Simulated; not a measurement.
# Starting-point dependence of the GW gap of Ta2O5 (Pmmm)

Aim: G0W0 for Ta2O5 (Pmmm) on several starting functionals, at one mesh, band count and screening cutoff.

Method: G0W0 on several functionals, plane waves, PAW.

Report form: the programs' logs are mostly left out.

In doubt: masses and optical values from hybrid runs of this build are listed as unsure, which bears on the screening that GW takes from such a start.

### 1. Set-up

The structure is orthorhombic, space group Pmmm (No. 47). Conventional cell: a = 3.677 Å, b = 3.897 Å, c = 6.217 Å, α = 90.00°, β = 90.00°, γ = 90.00°. Nearest to Ta lie 6 O at 1.95 to 2.15 Å. Nearest to Ta lie 6 O at 1.84 to 2.00 Å. Nearest to O lie 3 Ta at 2.00 to 2.15 Å. O has 2 Ta at 1.95 Å nearest. Nearest to O lie 2 Ta at 1.84 Å. O has 2 Ta at 1.95 Å nearest. Farther neighbours and most contacts between anions are not listed.

Geometry: measured cell, ions relaxed with LDA. The runs that relaxed it are not among those shown. Spin-orbit coupling is left out unless a step names it. The default PAW set here is soft_2. Its files were made with PBE.

### 2. G0W0 on LDA

Now the one-shot GW correction: screening in the RPA, then the self-energy of the levels asked for.

This step: G0W0 on LDA, plane waves, PAW.

input.yaml reads:

```yaml
crystal:
  lattice:
    - [3.677, 0.0, 0.0]
    - [0.0, 3.897, 0.0]
    - [0.0, 0.0, 6.217]
  atoms:
    - { symbol: Ta, position: [0.5, 0.0, 0.5] }
    - { symbol: Ta, position: [0.0, 0.0, 0.0] }
    - { symbol: O, position: [0.0, 0.0, 0.3219194705] }
    - { symbol: O, position: [0.0, 0.0, 0.6780805295] }
    - { symbol: O, position: [0.5, 0.5, 0.5] }
    - { symbol: O, position: [0.5, 0.0, 0.0] }
    - { symbol: O, position: [0.0, 0.5, 0.0] }
kpoints:
  mp_grid: { grid: [4, 4, 4] }
hamiltonian:
  xc: lda
scf:
  occupations: { method: fixed }
gw:
  n_empty_bands: 705
  ecut_chi: 230.0
  qp_bands: [v2, c2]
  qp_kpoints: band_edges
  screening: { model: contour_deformation }
```

On the command line:

```console
$ dft run input.yaml --threads 3 --pin off --max-ram 92160MiB --backend cuda --events-out ev --progress --plain --runs-dir out --devices 1 --max-vram 13GiB  # rebuilt from the run's record
```

The job ended after 1.8 min (1 × NVIDIA H100 80GB HBM3 (shared by 6 runs) with 3 threads of AMD EPYC 7R13 (Zen 3), shared host; peak memory 4 GiB; 3.4 min of CPU time).

Numbers from this step:

| Item | Value |
| --- | --- |
| bands summed | 733 |
| RPA ε∞ on this mesh (eigenvalues) | 5.846, 7.151, 10.96 |
| plane waves in the screening matrix | 699 |
| q-points in the mesh | 64 |
| G0W0 gap on the mesh | 1.416 eV |
| k of the valence top | -0.5, -0.5, -0.5 |
| k of the conduction bottom | -0.5, 0, 0 |
| starting gap on the mesh | 0.2004 eV |
| Z at the valence top | 0.6850 |
| Z at the conduction bottom | 0.7432 |
| least direct G0W0 gap on the computed points | 1.571 eV |

The gap on the mesh goes from 0.20 eV to 1.42 eV, a correction of +1.22 eV. Between the two edge states, bare exchange in place of the xc potential would open the gap by 10.73 eV, and correlation takes back 9.51 eV.

### 3. G0W0 on HSE06

One-shot GW remembers its start. Another functional's orbitals and levels show by how much.

This step: G0W0 on HSE06, plane waves, PAW.

input.yaml, as its differences from that of step 2:

```diff
@@ -16,3 +16,3 @@
 hamiltonian:
-  xc: lda
+  xc: hse06
 scf:
```

Elapsed: 4.2 min, on 1 × NVIDIA H100 80GB HBM3 (shared by 6 runs) with 3 threads; peak memory 4 GiB.

Numbers from this step:

| Quantity | Value |
| --- | --- |
| bands summed | 733 |
| RPA ε∞ on this mesh (eigenvalues) | 3.849, 4.823, 5.790 |
| plane waves in the screening matrix | 699 |
| q-points in the mesh | 64 |
| G0W0 gap on the mesh | 1.708 eV |
| k of the valence top | -0.5, -0.5, -0.5 |
| k of the conduction bottom | -0.5, 0, 0 |
| starting gap on the mesh | 1.481 eV |
| Z at the valence top | 0.7596 |
| Z at the conduction bottom | 0.8056 |
| least direct G0W0 gap on the computed points | 1.986 eV |

Against the run with 4×4×4 mesh, 705 empty bands, screening to 230 eV on LDA, the gap moves by +0.29 eV, while the start moved by +1.28 eV.

### 4. G0W0 on PBE0

This step: G0W0 on PBE0, plane waves, PAW.

input.yaml, as its differences from that of step 3:

```diff
@@ -16,3 +16,3 @@
 hamiltonian:
-  xc: hse06
+  xc: pbe0
 scf:
```

Elapsed: 2.5 min, on 1 × NVIDIA H100 80GB HBM3 (shared by 6 runs) with 3 threads; peak memory 4 GiB.

Numbers from this step:

```yaml
bands_summed: 733
rpa_eps_infinity_on_this_mesh_eigenvalues: 3.586, 4.464, 5.205
plane_waves_in_the_screening_matrix: 699
g0w0_gap_on_the_mesh: 1.950 eV
k_of_the_valence_top: -0.5, -0.5, -0.5
k_of_the_conduction_bottom: -0.5, 0, 0
starting_gap_on_the_mesh: 2.228 eV
least_direct_g0w0_gap_on_the_computed_points: 2.251 eV
```

Against the run with 4×4×4 mesh, 705 empty bands, screening to 230 eV on HSE06, the gap moves by +0.24 eV, while the start moved by +0.75 eV.

### 5. Side by side

All on the 4×4×4 mesh with 705 empty bands and screening to 230 eV. Times are wall times on 1 × NVIDIA H100 80GB HBM3 (shared by 6 runs) with 3 threads of AMD EPYC 7R13 (Zen 3), shared host, good to a factor of about two.

| start | starting gap (eV) | shift (eV) | G0W0 gap (eV) | RPA ε∞ (harmonic mean) | Z (valence, conduction) | time |
| --- | --- | --- | --- | --- | --- | --- |
| LDA | 0.20 | +1.22 | 1.42 | 7.46 | 0.69, 0.74 | 1.8 min |
| HSE06 | 1.48 | +0.23 | 1.71 | 4.69 | 0.76, 0.81 | 4.2 min |
| PBE0 | 2.23 | −0.28 | 1.95 | 4.32 | 0.77, 0.82 | 2.5 min |

How the two edges are built up, in eV (the quasiparticle level is the starting level plus Σx plus Σc less Vxc):

| run | edge | start | Σx | Σc | Vxc | Z | QP |
| --- | --- | --- | --- | --- | --- | --- | --- |
| LDA | valence top | 8.82 | -26.41 | 4.57 | -21.36 | 0.69 | 8.33 |
| LDA | conduction bottom | 9.02 | -12.84 | -4.95 | -18.52 | 0.74 | 9.75 |
| HSE06 | valence top | 8.21 | -26.56 | 4.13 | -22.41 | 0.76 | 8.19 |
| HSE06 | conduction bottom | 9.69 | -12.49 | -4.63 | -17.33 | 0.81 | 9.90 |
| PBE0 | valence top | 7.82 | -26.56 | 3.98 | -22.82 | 0.77 | 8.05 |
| PBE0 | conduction bottom | 10.05 | -12.46 | -4.51 | -16.93 | 0.82 | 10.00 |

For a hybrid start, Vxc holds its share of exact exchange.

### 6. Outcome

```
G0W0@LDA     : 1.42 eV (start 0.20 eV)
G0W0@HSE06   : 1.71 eV (start 1.48 eV)
G0W0@PBE0    : 1.95 eV (start 2.23 eV)
known limits : not at the basis limit; no spin-orbit coupling; coarse k mesh
```

The starting gaps span 2.03 eV and the G0W0 gaps 0.53 eV. Between LDA and PBE0, 0.53 eV of the 2.03 eV survives, 26 %. On PBE0 the correction is negative: that start lies above its own G0W0 value. The smallest correction, +0.23 eV, is on HSE06, the start nearest to reproducing itself, though another is as near within the errors. Bands and cutoff are finite, so the gap is not at the basis limit. The miss can reach some tenths of an eV and take either sign; the mesh is an error of its own. The 4×4×4 mesh is coarse for this cell (its supercell is 15 Å along the shortest edge). The RPA ε∞ on it, from the LDA start, is 5.85, 7.15 and 10.96; such meshes misread the long-range screening, most where the gap is narrow. The program warns that the mesh is coarse for exact exchange, which bears on the hybrid start's gap. The many-body steps are scalar-relativistic: spin-orbit coupling is not in them.

[Paths, hosts, dates, memory and timing lines, banners, echoed tables and standing remarks are left out of the program output.]

[Logs are printed without paths, hosts, clocks, repeated set-up lines and the standing remarks that a program may print on its own settings, such as how far it seeks lower states.]

[Runs of the session that timed out or met a known fault of the program may be left out.]

[Cells called generated may have been cut or substituted from an entry of the Crystallography Open Database or the Materials Project.]

[Hosts, paths, dates, database ids (printed as entryN), source tags and the programs' standing remarks are cut or masked in the printed files.]
